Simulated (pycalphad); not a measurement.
Computed with pycalphad from the COST 507 light-alloy database (1999), at 1 atm. The data set is of 1999 and partly superseded.

## Al-80.34Sn (wt.%): equilibrium cooling sequence

```json
[
 {"T (K)": "847.0", "phases above": "LIQUID", "phases below": "FCC_A1 + LIQUID"},
 {"T (K)": "502 ± 1", "phases above": "FCC_A1 + LIQUID", "phases below": "BCT_A5 + FCC_A1"}
]
```

Changes were sought between steps of 25 K, so a narrower field can be missed.

FCC_A1 is fcc; BCT_A5 is bct (Sn).
